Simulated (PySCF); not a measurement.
CH6GeO, SMILES [CH3][GeH2][OH]. Atoms are numbered in the order given.

```xyz
9

Ge    -0.0984     0.3354     0.0867
C      1.6641    -0.5238     0.1227
O     -1.3389    -0.7879    -0.5667
H     -0.1301     1.5183    -0.8972
H     -0.5059     0.7923     1.5113
H      1.6631    -1.3900     0.8019
H      2.4259     0.1909     0.4720
H      1.9365    -0.8665    -0.8865
H     -1.5140    -1.5327     0.0225
```
Charge 0, spin multiplicity 1.

The structure is a stationary point at B3LYP-D3(BJ)/def2-SVP. The values are those of a single conformer.

Method: B3LYP/pcSseg-1 (PySCF).

GIAO shieldings, no solvent; atoms listed in one row are averaged. δ = σ(ref) − σ: ⁷³Ge against GeH4 (σ = 1631.8 ppm); ¹³C against TMS (σ = 181.3 ppm); ¹⁷O against H2O (σ = 333.8 ppm); ¹H against TMS (σ = 31.68 ppm), references at their B3LYP-D3(BJ)/def2-TZVP geometries, non-relativistic.

```json
[
 {"nucleus": "⁷³Ge", "atoms": "Ge1", "count": "1", "δ (ppm)": "329.4"},
 {"nucleus": "¹³C", "atoms": "C2", "count": "1", "δ (ppm)": "4.7"},
 {"nucleus": "¹⁷O", "atoms": "O3", "count": "1", "δ (ppm)": "14.2"},
 {"nucleus": "¹H", "atoms": "H5", "count": "1", "δ (ppm)": "5.60"},
 {"nucleus": "¹H", "atoms": "H4", "count": "1", "δ (ppm)": "5.28"},
 {"nucleus": "¹H", "atoms": "H6, H7, H8", "count": "3", "δ (ppm)": "0.80"},
 {"nucleus": "¹H", "atoms": "H9", "count": "1", "δ (ppm)": "0.07"}
]
```
